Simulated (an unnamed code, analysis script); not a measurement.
# BaCo2As2: energy against the total moment, part 2 of 2

Aim: the energy of BaCo2As2 as its total moment is fixed at a series of values, and its answer to a field.

unnamed code; PBE, PAW set soft_2.

So far. Step 2 (Starting state): The run ends ferromagnetic, with a net moment of 1.11 μB a cell. Only this order was typed. Step 3 (Denser mesh): The run ends ferromagnetic, with a net moment of 1.10 μB a cell, against 1.11 μB on the first mesh.

### Step 6. Total moment fixed at 0.333 μB

Level of this step: unnamed-code DFT, collinear, total moment fixed by two Fermi levels; PBE, PAW default (unnamed code).

Two Fermi levels, one a spin, hold the total moment exactly, which reaches states that a free run would leave.

The input, input.yaml:

```yaml
crystal:
  lattice:
    - [-2.0009678431, 2.0009678431, 6.1956056272]
    - [2.0009678431, -2.0009678431, 6.1956056272]
    - [2.0009678431, 2.0009678431, -6.1956056272]
  atoms:
    - { symbol: Ba, position: [0.0, 0.0, 0.0] }
    - { symbol: Co, position: [0.75, 0.25, 0.5], spin: 0.1665 }
    - { symbol: Co, position: [0.25, 0.75, 0.5], spin: 0.1665 }
    - { symbol: As, position: [0.65708188, 0.65708188, 0.0] }
    - { symbol: As, position: [0.34291812, 0.34291812, 0.0] }
magnetization:
  spin_polarized: true
  initial_magnetization: 0.333
  spin_locking: { lock_magnetization: hard }
kpoints:
  mp_grid: { grid: [13, 13, 13] }
hamiltonian:
  xc: pbe
scf:
  occupations: { method: fermi_dirac, width: 0.05 }
  max_iter: 120
  convergence: { dr2_threshold: 1.0e-08 }
basis:
  ecutwfc: 420.0
```

The run is started by

```
$ dft run input.yaml --threads 1 --pin off --max-ram 2560MiB --backend cpu --events-out ev --progress --plain --runs-dir out
```

Numbers of over 12 decimals in the logs are rounded to 6 here.

The log of the run:

```text
[...]
Crystal: 5 atoms, lattice volume = 99.226 Å³
Basis set: ecut = 420 eV, 1953 PW (Γ), FFT grids on a1+a3, a2+a3, a3
Bands: 45, of which v1, the nominal top of the filled ones, is band 37 counted from 1 (36 counted from 0)
Symmetry: 16 space group operations
[...]
k-points: 196 of 2197
[...]
Starting moments: Σ|m| = 0.333 μB on 2 of 5 sites
[...]
SCF iter   1: F=—  HF=-25915.592084 eV  |F-HF|=—  |Δ(HF+E_count)|=         —  Δρ=2.85e-2 (↑2.76e-2 ↓2.85e-2)  dr2=6.88e0  dr2_m=1.38e-3  M=0.333 μB ∫|m|=0.359 μB  β_m=0.30  ethr=3.10e-3  ⟨swp⟩=9.6  Hψ=86324  notcnv=0  defer=39
[...]
SCF iter  16: F=-25917.166502 eV  HF=-25917.166502 eV  |F-HF|=2.91e-11  |Δ(HF+E_count)|=  8.00e-11  Δρ=1.38e-7 (↑1.03e-7 ↓1.38e-7)  dr2=4.48e-11  dr2_m=3.99e-13  M=0.333 μB ∫|m|=0.616 μB  ethr=1.00e-12  ⟨swp⟩=10.2  Hψ=68706  notcnv=0
SCF 1 converged in 16 iterations: F = -25917.166502 eV  dr2 = 4.48e-11
[...]
SCF converged after 16 iterations
Stability checked in part: among states of this total moment the steps that led to this state did not find it unstable. No probe was made; neither looks for a lower state of another moment (fixed_total_moment; see scf.lower_state_search)
Magnetization: 0.3330 μB (37.1665 up, 36.8335 down)
Absolute magnetization: 0.6155 μB (∫|ρ↑−ρ↓|, with the PAW one-centre terms)
[...]
Per-site moments (μB) at R_I (Å): [(-0.021656, 1.416765), (0.232589, 0.952287), (0.232589, 0.952287), (-0.00635923, 0.952287), (-0.00635923, 0.952287)]
Free energy (F): -25917.166502 eV
[...]
Internal energy: -25917.121494 eV  (E = F + TS)
E sigma→0 (E₀):  -25917.143998 eV
Entropy (-TS):   -0.045008 eV (-9.002 meV/atom)
Fermi energy:    12.810495 (↑ 12.733193, ↓ 12.887797) eV
[...]
```

Wall time 3.5 min (1 thread of Arm Neoverse V1, shared host); peak memory 1.2 GiB.

The energy is -15.5 meV from the state without spin, and the largest site carries 0.233 μB.

### Step 7. Total moment fixed at 0.667 μB

input.yaml, the sections that differ from step 6:

```yaml
crystal:
  lattice:
    - [-2.0009678431, 2.0009678431, 6.1956056272]
    - [2.0009678431, -2.0009678431, 6.1956056272]
    - [2.0009678431, 2.0009678431, -6.1956056272]
  atoms:
    - { symbol: Ba, position: [0.0, 0.0, 0.0] }
    - { symbol: Co, position: [0.75, 0.25, 0.5], spin: 0.3335 }
    - { symbol: Co, position: [0.25, 0.75, 0.5], spin: 0.3335 }
    - { symbol: As, position: [0.65708188, 0.65708188, 0.0] }
    - { symbol: As, position: [0.34291812, 0.34291812, 0.0] }
magnetization:
  spin_polarized: true
  initial_magnetization: 0.667
  spin_locking: { lock_magnetization: hard }
# kpoints, hamiltonian, scf, basis: as in step 6
```

The log of the run:

```text
[...]
Crystal: 5 atoms, lattice volume = 99.226 Å³
Basis set: ecut = 420 eV, 1953 PW (Γ), FFT grids on a1+a3, a2+a3, a3
Bands: 45, of which v1, the nominal top of the filled ones, is band 37 counted from 1 (36 counted from 0)
Symmetry: 16 space group operations
[...]
k-points: 196 of 2197
[...]
Starting moments: Σ|m| = 0.667 μB on 2 of 5 sites
[...]
Per-site moments (μB) at R_I (Å): [(-0.014721, 1.416765), (0.387390, 0.952287), (0.387390, 0.952287), (-0.00587565, 0.952287), (-0.00587565, 0.952287)]
Free energy (F): -25917.193336 eV
[...]
Internal energy: -25917.159884 eV  (E = F + TS)
E sigma→0 (E₀):  -25917.176610 eV
Entropy (-TS):   -0.033452 eV (-6.690 meV/atom)
Fermi energy:    12.807937 (↑ 12.734758, ↓ 12.881116) eV
[...]
[key lines of the parts left out:]
SCF converged after 15 iterations
Magnetization: 0.6670 μB (37.3335 up, 36.6665 down)
```

Wall time 3.2 min (1 thread); peak memory 1.2 GiB.

The energy is -42.4 meV from the state without spin, and the largest site carries 0.387 μB.

### Step 8. Total moment fixed at 1.667 μB

input.yaml, the sections that differ from step 7:

```yaml
crystal:
  lattice:
    - [-2.0009678431, 2.0009678431, 6.1956056272]
    - [2.0009678431, -2.0009678431, 6.1956056272]
    - [2.0009678431, 2.0009678431, -6.1956056272]
  atoms:
    - { symbol: Ba, position: [0.0, 0.0, 0.0] }
    - { symbol: Co, position: [0.75, 0.25, 0.5], spin: 0.8335 }
    - { symbol: Co, position: [0.25, 0.75, 0.5], spin: 0.8335 }
    - { symbol: As, position: [0.65708188, 0.65708188, 0.0] }
    - { symbol: As, position: [0.34291812, 0.34291812, 0.0] }
magnetization:
  spin_polarized: true
  initial_magnetization: 1.667
  spin_locking: { lock_magnetization: hard }
# kpoints, hamiltonian, scf, basis: as in step 7
```

The log of the run:

```text
[...]
Crystal: 5 atoms, lattice volume = 99.226 Å³
Basis set: ecut = 420 eV, 1953 PW (Γ), FFT grids on a1+a3, a2+a3, a3
Bands: 46, of which v1, the nominal top of the filled ones, is band 37 counted from 1 (36 counted from 0)
Symmetry: 16 space group operations
[...]
k-points: 196 of 2197
[...]
Starting moments: Σ|m| = 1.667 μB on 2 of 5 sites
[...]
Per-site moments (μB) at R_I (Å): [(0.042594, 1.416765), (0.726126, 0.952287), (0.726126, 0.952287), (0.011421, 0.952287), (0.011421, 0.952287)]
Free energy (F): -25917.169575 eV
[...]
Internal energy: -25917.144850 eV  (E = F + TS)
E sigma→0 (E₀):  -25917.157212 eV
Entropy (-TS):   -0.024725 eV (-4.945 meV/atom)
Fermi energy:    12.698358 (↑ 12.846803, ↓ 12.549913) eV
[...]
[key lines of the parts left out:]
SCF converged after 15 iterations
Magnetization: 1.6670 μB (37.8335 up, 36.1665 down)
```

Run time: 3 min. Hardware: 1 thread; peak memory 1.2 GiB.

The energy is -18.6 meV from the state without spin, and the largest site carries 0.726 μB.

### Step 9. Total moment fixed at 3 μB

input.yaml, the sections that differ from step 8:

```yaml
crystal:
  lattice:
    - [-2.0009678431, 2.0009678431, 6.1956056272]
    - [2.0009678431, -2.0009678431, 6.1956056272]
    - [2.0009678431, 2.0009678431, -6.1956056272]
  atoms:
    - { symbol: Ba, position: [0.0, 0.0, 0.0] }
    - { symbol: Co, position: [0.75, 0.25, 0.5], spin: 1.5 }
    - { symbol: Co, position: [0.25, 0.75, 0.5], spin: 1.5 }
    - { symbol: As, position: [0.65708188, 0.65708188, 0.0] }
    - { symbol: As, position: [0.34291812, 0.34291812, 0.0] }
magnetization:
  spin_polarized: true
  initial_magnetization: 3.0
  spin_locking: { lock_magnetization: hard }
# kpoints, hamiltonian, scf, basis: as in step 8
```

The log of the run:

```text
[...]
Crystal: 5 atoms, lattice volume = 99.226 Å³
Basis set: ecut = 420 eV, 1953 PW (Γ), FFT grids on a1+a3, a2+a3, a3
Bands: 47, of which v1, the nominal top of the filled ones, is band 37 counted from 1 (36 counted from 0)
Symmetry: 16 space group operations
[...]
k-points: 196 of 2197
[...]
Starting moments: Σ|m| = 3 μB on 2 of 5 sites
[...]
Per-site moments (μB) at R_I (Å): [(0.096924, 1.416765), (1.187918, 0.952287), (1.187918, 0.952287), (0.044217, 0.952287), (0.044217, 0.952287)]
Free energy (F): -25916.797976 eV
[...]
Internal energy: -25916.759634 eV  (E = F + TS)
E sigma→0 (E₀):  -25916.778805 eV
Entropy (-TS):   -0.038342 eV (-7.668 meV/atom)
Fermi energy:    12.588730 (↑ 12.976515, ↓ 12.200946) eV
[...]
[key lines of the parts left out:]
SCF converged after 14 iterations
Magnetization: 3.0000 μB (38.5000 up, 35.5000 down)
```

Elapsed: 3.3 min, on 1 thread; peak memory 1.3 GiB.

The energy is 353 meV from the state without spin, and the largest site carries 1.19 μB.

The other 5 runs of this kind were made alike; their results stand in the table below.

### Step 10. No field, tight threshold

A field gives a second route to the same curve. A thousand tesla shift each spin by 58 meV, and the threshold is tightened so that small induced moments are resolved.

The input, input.yaml:

```yaml
crystal:
  lattice:
    - [-2.0009678431, 2.0009678431, 6.1956056272]
    - [2.0009678431, -2.0009678431, 6.1956056272]
    - [2.0009678431, 2.0009678431, -6.1956056272]
  atoms:
    - { symbol: Ba, position: [0.0, 0.0, 0.0] }
    - { symbol: Co, position: [0.75, 0.25, 0.5], spin: 0.54 }
    - { symbol: Co, position: [0.25, 0.75, 0.5], spin: 0.54 }
    - { symbol: As, position: [0.65708188, 0.65708188, 0.0] }
    - { symbol: As, position: [0.34291812, 0.34291812, 0.0] }
magnetization:
  spin_polarized: true
kpoints:
  mp_grid: { grid: [13, 13, 13] }
hamiltonian:
  xc: pbe
scf:
  occupations: { method: fermi_dirac, width: 0.05 }
  max_iter: 120
  convergence: { dr2_threshold: 1.0e-10 }
basis:
  ecutwfc: 420.0
```

The log of the run:

```text
[...]
Crystal: 5 atoms, lattice volume = 99.226 Å³
Basis set: ecut = 420 eV, 1953 PW (Γ), FFT grids on a1+a3, a2+a3, a3
Bands: 46, of which v1, the nominal top of the filled ones, is band 37 counted from 1 (36 counted from 0)
Symmetry: 16 space group operations
[...]
k-points: 196 of 2197
[...]
Starting moments: Σ|m| = 1.08 μB on 2 of 5 sites
[...]
Absolute magnetization: 1.1997 μB (∫|ρ↑−ρ↓|, with the PAW one-centre terms)
[...]
Per-site moments (μB) at R_I (Å): [(0.012705, 1.416765), (0.535262, 0.952287), (0.535262, 0.952287), (-0.000472199, 0.952287), (-0.000472199, 0.952287)]
Free energy (F): -25917.211291 eV
[...]
Internal energy: -25917.185734 eV  (E = F + TS)
E sigma→0 (E₀):  -25917.198512 eV
Entropy (-TS):   -0.025557 eV (-5.111 meV/atom)
Fermi energy:    12.784276 eV
[...]
[key lines of the parts left out:]
SCF converged after 18 iterations
Magnetization: 1.0973 μB (37.5486 up, 36.4514 down)
```

The job ended after 3.6 min (1 thread; peak memory 1.2 GiB).

The net moment is 1.10 μB a cell.

### Step 11. Field of 1500 T

input.yaml: that of step 10 with these lines changed.

```diff
@@ -13,2 +13,3 @@
   spin_polarized: true
+  magnetic_field: 1500.0
 kpoints:
```

The log of the run:

```text
[...]
Crystal: 5 atoms, lattice volume = 99.226 Å³
Basis set: ecut = 420 eV, 1953 PW (Γ), FFT grids on a1+a3, a2+a3, a3
Bands: 46, of which v1, the nominal top of the filled ones, is band 37 counted from 1 (36 counted from 0)
Symmetry: 16 space group operations
[...]
k-points: 196 of 2197
[...]
Starting moments: Σ|m| = 1.08 μB on 2 of 5 sites
[...]
Absolute magnetization: 1.5251 μB (∫|ρ↑−ρ↓|, with the PAW one-centre terms)
[...]
Per-site moments (μB) at R_I (Å): [(0.031825, 1.416765), (0.646663, 0.952287), (0.646663, 0.952287), (0.00643795, 0.952287), (0.00643795, 0.952287)]
Free energy (F): -25917.321433 eV
[...]
Internal energy: -25917.296957 eV  (E = F + TS)
E sigma→0 (E₀):  -25917.309195 eV
Entropy (-TS):   -0.024476 eV (-4.895 meV/atom)
Fermi energy:    12.736358 eV
[...]
[key lines of the parts left out:]
SCF converged after 18 iterations
Magnetization: 1.4355 μB (37.7177 up, 36.2823 down)
```

The job ended after 3.3 min (1 thread; peak memory 1.2 GiB).

The net moment is 1.44 μB a cell.

The other 2 runs of this kind were made alike; their results stand in the table below.

### Step 12. Analysis

Table of energy less the state without spin by total moment:

```csv
total moment (μB/cell),energy less the state without spin (meV/cell)
0.00,0
0.33,-15.5
0.67,-42.4
1.00,-59.2
1.33,-53.3
1.67,-18.6
2.00,44.0
2.33,129
2.67,232
3.00,353
```

The field that holds a moment is half the difference of the two Fermi levels over μB.

The field that holds the moment by total moment:

```csv
total moment (μB/cell),field that holds the moment (T)
0.33,-1335
0.67,-1264
1.00,-378
1.33,1036
1.67,2565
2.00,3867
2.33,4891
2.67,5817
3.00,6699
```

Site moments:

```csv
total (μB),Ba no. 1 (μB),Co no. 2 (μB),Co no. 3 (μB),As no. 4 (μB),As no. 5 (μB)
0.333,-0.0217,0.2326,0.2326,-0.0064,-0.0064
0.667,-0.0147,0.3874,0.3874,-0.0059,-0.0059
1,0.0061,0.5037,0.5037,-0.002,-0.002
1.333,0.0266,0.6124,0.6124,0.0042,0.0042
1.667,0.0426,0.7261,0.7261,0.0114,0.0114
2,0.0564,0.8435,0.8435,0.0183,0.0183
2.333,0.0699,0.9598,0.9598,0.0259,0.0259
2.667,0.0835,1.075,1.075,0.0344,0.0344
3,0.0969,1.188,1.188,0.0442,0.0442
```

Table of total moment by field:

```csv
field (T),total moment (μB/cell)
0,1.10
300,1.17
600,1.24
1500,1.44
```

Three Landau terms miss the curve as a whole or at its small-moment end, and no Stoner analysis is made here.

### Step 13. What came out

* state of the free run: ferromagnetic
* net moment of the free run: 1.10 μB
* lowest of the fixed moments tried: M = 1 μB, -59.2 meV
* dM/dB between 0 and 300 T: 0.235 μB a cell per 1000 T

At this level the system is magnetic: the free run keeps 0.539 μB on the largest site. No other order was typed. Semilocal functionals tend to overstate moments this weak, since they lack spin fluctuations. Among the fixed moments, E(M) falls 59.2 meV below the state without spin and is lowest near 1 μB on this grid. The field acts on spins alone. The 13 fixed-moment and field runs took 42 min of wall time, added up. Energies are free energies at a smearing of 0.05 eV, and with partly filled levels differences shift, at times strongly, as the smearing goes to zero.

[Logs and program files are shortened in this print: banners, set-up blocks, solver, clock and traceback lines can be left out without a mark of their own.]

[Logs are printed without paths, hosts, clocks, repeated set-up lines and the standing remarks that a program may print on its own settings, such as how far it seeks lower states.]

[Hosts, paths, dates, database ids (printed as entryN), source tags and the programs' standing remarks are cut or masked in the printed files.]
